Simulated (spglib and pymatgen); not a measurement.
Tb$_{6}$Ni$_{2}$Sn: orthorhombic, a = 9.4686 Å, b = 9.8081 Å, c = 10.0241 Å, α = 90.00°, β = 90.00°, γ = 90.00°.

**Question.** Compute d for (2 1 -1) and (2 3 -2) and their interplanar angle.

**Answer.** d(2 1 -1) = 3.923 Å, d(2 3 -2) = 2.370 Å, angle between normals 27.1°; both lie in the zone [124].

**Question.** Give the spacings of the planes (1 1 -2) and (2 -1 0) and the angle between them.

**Answer.** d(1 1 -2) = 4.037 Å, d(2 -1 0) = 4.264 Å, angle between normals 78.2°; both lie in the zone [-2 -4 -3].

**Question.** Compute d for (-1 -1 3) and (-2 -1 3) and their interplanar angle.

**Answer.** d(-1 -1 3) = 3.000 Å, d(-2 -1 3) = 2.630 Å, angle between normals 15.3°; both lie in the zone [0 -3 -1].

Coordinates from mp-1105993 of the Materials Project (computed, not measured). Worked out with spglib and pymatgen to 0.01 Å.
